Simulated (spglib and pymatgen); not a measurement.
Total pair distribution g(r) of the ideal crystal, all pairs weighted alike, broadened by a Gaussian of σ = 0.08 Å:

```
r (Å) | g(r)
      1.4 |  0.00
      1.5 | # 0.11
      1.6 | ######### 1.09
      1.7 | ############################## 3.69
      1.8 | ############################## 3.67
      1.9 | ######## 1.00
      2.0 | # 0.07
      2.1 |  0.00
      2.2 |  0.01
      2.3 | # 0.07
      2.4 | # 0.18
      2.5 | ## 0.27
      2.6 | ##### 0.59
      2.7 | ############### 1.83
      2.8 | ###################### 2.75
      2.9 | ############### 1.86
      3.0 | ######### 1.10
      3.1 | ############# 1.55
      3.2 | ############# 1.58
      3.3 | ######### 1.07
      3.4 | ## 0.24
      3.5 |  0.05
      3.6 | ### 0.32
      3.7 | ##### 0.64
      3.8 | ### 0.32
      3.9 | ## 0.30
      4.0 | ######## 0.94
      4.1 | ################ 1.93
      4.2 | ################## 2.17
      4.3 | ############# 1.54
      4.4 | ########### 1.33
      4.5 | ####### 0.81
      4.6 | ##### 0.63
      4.7 | ##### 0.59
      4.8 | #### 0.46
      4.9 | ##### 0.58
      5.0 | ####### 0.82
      5.1 | ########## 1.19
      5.2 | ######### 1.16
      5.3 | ######## 0.94
      5.4 | ########## 1.27
      5.5 | ############### 1.87
      5.6 | ############# 1.60
      5.7 | ####### 0.86
      5.8 | #### 0.49
      5.9 | ######## 0.98
      6.0 | ########## 1.29
```

### Question
Pick the candidate that matches the pair distribution.
A. GdRh3, P6₃/mmc (No. 194), a = b = 5.2439 Å, c = 17.4364 Å, α = β = 90.00°, γ = 120.00°
B. GdB4, P4/mbm (No. 127), a = b = 7.1380 Å, c = 4.0450 Å, α = β = γ = 90.00°
C. BN, R3m, hexagonal axes (No. 160), a = b = 2.5022 Å, c = 10.1188 Å, α = β = 90.00°, γ = 120.00°
D. Gd2Ni7, R-3m, hexagonal axes (No. 166), a = b = 4.9470 Å, c = 36.0370 Å, α = β = 90.00°, γ = 120.00°

### Answer
B, GdB4, P4/mbm (No. 127), a = b = 7.1380 Å, c = 4.0450 Å, α = β = γ = 90.00°

Other candidates: Gd2Ni7, DFT-relaxed, Materials Project mp-669713; BN, DFT-relaxed, Materials Project mp-13150; GdRh3, DFT-relaxed, Materials Project mp-1191219.

Structure: Materials Project mp-1105563, relaxed with DFT. Worked out with spglib and pymatgen to 0.01 Å.
